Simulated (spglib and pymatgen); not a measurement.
Simulated powder pattern, Co Kα, λ = 1.79026 Å (kinematic, ideal powder, no thermal factors, no anomalous dispersion; the 14 strongest lines at most, above 1 %, up to 2θ = 90°):

```
2θ (°)  I/Imax (%)
------  ----------
18.85           29
26.78           99
26.79          100
38.24           82
47.29           23
47.30           68
55.18           26
55.19           26
62.37           22
62.38           22
69.13           13
75.56           13
75.58           13
75.59           25
```

**Question.** Pick the candidate that matches the pattern.
A. CsCdCl3, P6₃/mmc (No. 194), a = b = 7.4665 Å, c = 18.5753 Å, α = β = 90.00°, γ = 120.00°
B. CsHgBr3, C2/c (No. 15), a = 23.9349 Å, b = 8.0801 Å, c = 14.5094 Å, α = γ = 90.00°, β = 125.32°
C. CsHgCl3, P3₂ (No. 145), a = b = 13.3872 Å, c = 9.4697 Å, α = β = 90.00°, γ = 120.00°

**Answer.** C, CsHgCl3, P3₂ (No. 145), a = b = 13.3872 Å, c = 9.4697 Å, α = β = 90.00°, γ = 120.00°

Other candidates: CsCdCl3, DFT-relaxed, Materials Project mp-619015; CsHgBr3, DFT-relaxed, Materials Project mp-1194175.

Structure: Materials Project mp-29845, relaxed with DFT. Analysis: spglib and pymatgen, 0.01 Å.
